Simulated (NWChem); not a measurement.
```json
[
 {"": "A", "SMILES": "C=[C](Cl)[GeH3]", "formula": "C2H5ClGe", "geometry optimised at": "PBE0/def2-SVP"},
 {"": "B", "SMILES": "F[SiH](F)OC", "formula": "CH4F2OSi", "geometry optimised at": "PBE-D3(BJ)/def2-SVP"},
 {"": "C", "SMILES": "[ZnH][SeH]", "formula": "ZnH2Se", "geometry optimised at": "PBE-D3(BJ)/def2-SVP"},
 {"": "D", "SMILES": "FB(CC#N)O", "formula": "C2H3BFNO", "geometry optimised at": "PBE-D3(BJ)/def2-SVP"}
]
```

Task: Rank by dipole moment, lowest first, as NWChem gives it at TPSS/aug-pcseg-1. Flexible species stand in one conformer each, which need not be the lowest.

Result: C (0.90 D), A (1.42 D), D (2.02 D), B (2.49 D)
